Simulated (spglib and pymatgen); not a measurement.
SmGa5Co: a form to analyse

SmGa5Co: tetragonal, a = 4.2097 Å, b = 4.2097 Å, c = 6.8563 Å, α = 90.00°, β = 90.00°, γ = 90.00°.

Q: Compute d for (032) and (0 1 -1) and their interplanar angle.

A: d(032) = 1.299 Å, d(0 1 -1) = 3.587 Å, angle between normals 53.8°; both lie in the zone [-1 0 0].

Q: Give the spacings of the planes (011) and (-1 2 0) and the angle between them.

A: d(011) = 3.587 Å, d(-1 2 0) = 1.883 Å, angle between normals 40.3°; both lie in the zone [-2 -1 1].

Q: Give the spacings of the planes (-1 3 3) and (3 -2 -1) and the angle between them.

A: d(-1 3 3) = 1.150 Å, d(3 -2 -1) = 1.151 Å, angle between normals 139.2°; both lie in the zone [3 8 -7].

The structure is the DFT-relaxed one (GGA, GGA+U or r2SCAN) of Materials Project entry mp-19988. By spglib and pymatgen, symprec 0.01 Å.
